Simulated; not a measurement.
Input and output of a self-consistent single point for CoGa (P4mm, 2 atoms in the cell) (unnamed code).

Level of theory: PBE (plane waves, PAW; the unnamed code).

```
CELL_PARAMETERS angstrom
      2.88864     0.00000     0.00000
      0.00000     2.88864     0.00000
      0.00000     0.00000     2.88864
ATOMIC_POSITIONS crystal
  Ga 0.50000 0.50000 0.51731
  Co 0.00000 0.00000 0.00000
```

Reference input (self-consistent single point, DFT, PBE, plane waves, default PAW files): basis.ecutwfc = 420 eV; kpoints.mp_grid.grid = 11 11 11; hamiltonian.xc = pbe; hamiltonian.pseudopotentials = {kind: paw} (the program's default PAW files); scf.occupations.method = gaussian; scf.occupations.width = 0.1 eV. This run's input differs from it in these lines:

Input for the unnamed code:
```diff
@@ -12,3 +12,3 @@
 kpoints:
-  mp_grid: { grid: [11, 11, 11] }
+  mp_grid: { grid: [9, 9, 9] }
 hamiltonian:
@@ -17,3 +17,3 @@
 scf:
-  occupations: { method: gaussian, width: 0.1 }
+  occupations: { method: gaussian, width: 0.05 }
 output:
```

Output (repeated stretches shortened):

```
SCF iter   1: F=—  HF=-8909.673370 eV  |F-HF|=—  |Δ(HF+E_count)|=         —  Δρ=4.09e-3  dr2=2.02e-3  ethr=1.77e-3  ⟨swp⟩=5.5  Hψ=5940  notcnv=0
all-band conjugate gradients solve this SCF's bands
preconditioner: auto → none
SCF iter   2: F=—  HF=-8909.673425 eV  |F-HF|=—  |Δ(HF+E_count)|=   5.47e-5  Δρ=2.23e-3  dr2=6.67e-4  ethr=6.73e-6  ⟨swp⟩=2.1  Hψ=2691  notcnv=0
SCF iter   3: F=—  HF=-8909.673397 eV  |F-HF|=—  |Δ(HF+E_count)|=   2.79e-5  Δρ=1.41e-4  dr2=2.71e-6  ethr=2.22e-6  ⟨swp⟩=1.2  Hψ=1442  notcnv=0
SCF iter   4: F=—  HF=-8909.673341 eV  |F-HF|=—  |Δ(HF+E_count)|=   5.65e-5  Δρ=7.76e-5  dr2=5.21e-7  ethr=9.04e-9  ⟨swp⟩=2.0  Hψ=2371  notcnv=0
SCF iter   5: F=—  HF=-8909.673340 eV  |F-HF|=—  |Δ(HF+E_count)|=   3.16e-7  Δρ=3.05e-5  dr2=8.98e-8  ethr=1.74e-9  ⟨swp⟩=2.1  Hψ=2206  notcnv=0
SCF iter   6: F=-8909.673340 eV  HF=-8909.673340 eV  |F-HF|=1.01e-8  |Δ(HF+E_count)|=   2.92e-8  Δρ=8.05e-6  dr2=7.71e-9  ethr=2.99e-10  ⟨swp⟩=4.3  Hψ=5224  notcnv=0
SCF 1 converged in 6 iterations: F = -8909.673340 eV  dr2 = 7.71e-9
Free energy (F): -8909.673340 eV
Internal energy: -8909.671672 eV  (E = F + TS)
E sigma→0 (E₀):  -8909.672506 eV
Entropy (-TS):   -0.001668 eV (-0.834 meV/atom)
Fermi energy:    16.681504 eV
--- Forces (eV/Å), atoms counted from 1 ---
  atom   1  Ga     0.00000000     0.00000000    -0.29197967
  atom   2  Co    -0.00000000     0.00000000     0.29200199
--- Stress (GPa, compression-positive) ---
       -1.077702       0.000000       0.000000
        0.000000      -1.077702       0.000000
        0.000000       0.000000      -1.230531
  P = ⅓ Tr σ = -1.1286 GPa (-11.286 kbar)
  The stress holds the Pulay correction. Without it, at fixed plane waves, as pw.x and ABINIT print it: P = -1.2498 GPa
```

The run converged in 6 iterations. Against the reference run the free energy rises by 2.0 meV/atom, the pressure hardly changes (-1.09 to -1.13 GPa) and the largest force moves little (0.293 to 0.292 eV/Å).

The starting cell has typed, rounded lattice constants, without a prior relaxation at this level. Its lattice was rescaled by up to half a per cent. One atom was moved a little off its site on purpose. Spin polarisation is off. The unnamed code's pressure includes its estimate of the finite-basis (Pulay) stress.
